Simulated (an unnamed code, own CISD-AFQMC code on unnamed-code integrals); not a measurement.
HN, SMILES `[NH]` (lower triplet) (charge 0, multiplicity 3). The linear singlet lies higher and needs more than one determinant, so no gap is given.

Cartesian coordinates (Å):
```xyz
2

N      0.5208     0.0000     0.0000
H     -0.5208     0.0000     0.0000
```
Charge 0, spin multiplicity 3.

Frozen-core energies in cc-pVDZ from the unnamed code at a geometry from B3LYP-D3(BJ)/def2-TZVP; the HF reference has <S^2> = 2.01 and the T1 diagnostic is 0.008.

```json
[
 {"level": "HF", "energy (Ha)": "-54.96647", "difference from CCSDTQ (mHa)": "125.40"},
 {"level": "MP2", "energy (Ha)": "-55.07032", "difference from CCSDTQ (mHa)": "21.55"},
 {"level": "CCSD", "energy (Ha)": "-55.08993", "difference from CCSDTQ (mHa)": "1.94"},
 {"level": "CCSD(T)", "energy (Ha)": "-55.09146", "difference from CCSDTQ (mHa)": "0.41"},
 {"level": "CCSDT", "energy (Ha)": "-55.09175", "difference from CCSDTQ (mHa)": "0.13"},
 {"level": "CCSDT(Q)", "energy (Ha)": "-55.09186", "difference from CCSDTQ (mHa)": "0.02"},
 {"level": "phaseless AFQMC, CISD trial (own CISD-AFQMC code on the unnamed code integrals; ±0.06 mHa)", "energy (Ha)": "-55.09175", "difference from CCSDTQ (mHa)": "0.13"},
 {"level": "CCSDTQ", "energy (Ha)": "-55.09187", "difference from CCSDTQ (mHa)": "0.00"}
]
```
